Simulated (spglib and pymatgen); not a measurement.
A powder of Ti₂CdC is hexagonal.

Simulated powder pattern, Cu Kα, λ = 1.54184 Å (kinematic, ideal powder, no thermal factors, no anomalous dispersion; the 18 strongest lines at most, above 1 %, up to 2θ = 90°):

```json
[
 {"2θ (°)": "12.24", "I/Imax (%)": "17"},
 {"2θ (°)": "24.62", "I/Imax (%)": "13"},
 {"2θ (°)": "33.48", "I/Imax (%)": "20"},
 {"2θ (°)": "34.07", "I/Imax (%)": "16"},
 {"2θ (°)": "35.77", "I/Imax (%)": "6.5"},
 {"2θ (°)": "37.30", "I/Imax (%)": "22"},
 {"2θ (°)": "38.47", "I/Imax (%)": "100"},
 {"2θ (°)": "46.21", "I/Imax (%)": "4.2"},
 {"2θ (°)": "50.99", "I/Imax (%)": "16"},
 {"2θ (°)": "56.25", "I/Imax (%)": "5.7"},
 {"2θ (°)": "59.86", "I/Imax (%)": "18"},
 {"2θ (°)": "61.35", "I/Imax (%)": "2.4"},
 {"2θ (°)": "65.72", "I/Imax (%)": "4.7"},
 {"2θ (°)": "68.05", "I/Imax (%)": "16"},
 {"2θ (°)": "72.69", "I/Imax (%)": "16"},
 {"2θ (°)": "73.44", "I/Imax (%)": "13"},
 {"2θ (°)": "79.53", "I/Imax (%)": "2.4"},
 {"2θ (°)": "82.43", "I/Imax (%)": "3.6"}
]
```

### Question
What lattice and cell parameters give these lines?

### Answer
Centring P, a = 3.090 Å, b = 3.090 Å, c = 14.463 Å, α = 90.00°, β = 90.00°, γ = 120.00°. Lines: 12.24° (0002), 24.62° (0004), 33.48° (1 0 -1 0), 34.07° (1 0 -1 1), 35.77° (1 0 -1 2), 37.30° (0006), 38.47° (1 0 -1 3), 46.21° (1 0 -1 5), 50.99° (1 0 -1 6), 56.25° (1 0 -1 7), 59.86° (1 1 -2 0), 61.35° (1 1 -2 2), 65.72° (1 1 -2 4), 68.05° (1 0 -1 9), 72.69° (1 1 -2 6), 73.44° (2 0 -2 3), 79.53° (0 0 0 12), 82.43° (2 0 -2 6). The structure behind the pattern has space group P6₃/mmc (No. 194); the lines alone need not fix it.

Coordinates from mp-9961 of the Materials Project (computed, not measured). By spglib and pymatgen, symprec 0.01 Å.
